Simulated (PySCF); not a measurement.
Gas-phase reaction: SiH3F + F + 2 SiF2 → 3 SiHF2

Computed with PySCF and rigid-rotor harmonic-oscillator thermochemistry at 1 bar. † marks an energy on the PBE0/def2-TZVP geometry and frequencies; other levels use their own. Open shells (unrestricted): F (multiplicity 2), SiHF2 (multiplicity 2); the rest are closed-shell singlets. Spin-orbit splitting is ignored; it lowers the true energy and changes the entropy of F. SiHF2: computed as isolated molecules; such fragments, hydroxides, amides, oligomers or adducts are transient or little studied in the gas.

ωB97X-V/def2-TZVP† gives ΔH°(298 K) = -225 kJ.

What do PBE0/def2-QZVP†, PBE0/def2-TZVP, BLYP/def2-TZVP† give?

PBE0/def2-QZVP†: -257 kJ; PBE0/def2-TZVP: -254 kJ; BLYP/def2-TZVP†: -222 kJ. For scale, ΔH°(298 K) is -225 kJ at this level, -186 kJ at ωB97M-V/def2-TZVP†, and runs from -312 to -161 kJ over the 20 levels computed.
